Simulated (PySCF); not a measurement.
Gas-phase reaction: Zn + 2 HCl ⇌ ZnCl2 + H2

Computed with PySCF and rigid-rotor harmonic-oscillator thermochemistry at 1 bar. † marks an energy on the PBE0/def2-TZVP geometry and frequencies. MP2 and CCSD(T) freeze the core. All species are closed-shell singlets. B3LYP is the form with VWN-RPA correlation. Zn: all electrons, no relativistic terms. MP2 isn't extrapolated to the basis-set limit; its ΔH°(298 K) is -228.3 kJ in def2-SVP and -222.1 kJ in def2-TZVPP. CCSD(T) isn't extrapolated to the basis-set limit; its ΔH°(298 K) is -195.2 kJ in def2-SVP and -200.4 kJ in def2-TZVPP. The harmonic model lacks anharmonicity and excited electronic states, which grow with temperature; levels with a mode under 35 cm⁻¹ are left out. Soft modes under 120 cm⁻¹ make the harmonic entropy rough for ZnCl2.

ΔH° and ΔS° at 298 K: B3LYP/def2-TZVP† -189 kJ, -127 J/K; BLYP/def2-TZVP† -173 kJ, -127 J/K; CCSD(T)/def2-SVP† -195 kJ, -127 J/K; MP2/def2-SVP† -228 kJ, -127 J/K; PBE0/def2-SVP† -224 kJ, -127 J/K.

Q: With the heat capacities included, give log10 K (1 bar) at 600, 1000, 1200, 1800, 2000 K from B3LYP/def2-TZVP†, BLYP/def2-TZVP†, CCSD(T)/def2-SVP†, MP2/def2-SVP†, PBE0/def2-SVP†.

A: 
```
T (K)  B3LYP/def2-TZVP†  BLYP/def2-TZVP†  CCSD(T)/def2-SVP†  MP2/def2-SVP†  PBE0/def2-SVP†
-----  ----------------  ---------------  -----------------  -------------  --------------
600                 9.9              8.5               10.4           13.3            12.9
1000                3.5              2.6                3.8            5.5             5.3
1200                1.9              1.2                2.2            3.6             3.4
1800               -0.7             -1.2               -0.5            0.4             0.3
2000               -1.2             -1.6               -1.1           -0.2            -0.3
```
